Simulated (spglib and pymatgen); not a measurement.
Space group Cmce (No. 64); a = 5.882 Å, b = 15.015 Å, c = 7.976 Å, α = β = γ = 90.00°

```
atom  site  symmetry       x       y       z
----  ----  --------  ------  ------  ------
Gd      8f       m..  0.0000  0.3852  0.0813
Al      4a     2/m..  0.0000  0.0000  0.0000
Al      8e       .2.  0.2500  0.2183  0.2500
Ge      8e       .2.  0.2500  0.0486  0.2500
Ge      8f       m..  0.0000  0.3154  0.4492
```

Question: How many optical modes are there at Γ, of which symmetry, and which show in IR and Raman spectra?

Answer: Point group mmm, 18 atoms in the primitive cell, 54 modes. Γ = 6Ag + 6B1g + 4B2g + 8B3g + 5Au + 10B1u + 8B2u + 7B3u. Acoustic: B1u + B2u + B3u. IR active: 9B1u + 7B2u + 6B3u. Raman active: 6Ag + 6B1g + 4B2g + 8B3g. Silent: 5Au. (Labels as in phonopy's character tables, standard setting.)

Question: Which tensor components does the point group allow?

Answer: 
```
Quantity                                                                                Value
------------------------  -------------------------------------------------------------------
Point group                                                                               mmm
Centre of inversion                                                                       yes
Chiral (Sohncke) group                                                                     no
Spontaneous polarisation                                                            forbidden
Dielectric tensor                                       3 independent; non-zero ε11, ε22, ε33
Piezoelectric tensor                                                                 all zero
Elastic tensor            9 independent; non-zero C11, C12, C13, C22, C23, C33, C44, C55, C66
```

(Cartesian frame: a along x, b in the xy plane; Voigt indices.)

Coordinates from mp-1190462 of the Materials Project (computed, not measured). By spglib and pymatgen, symprec 0.01 Å.
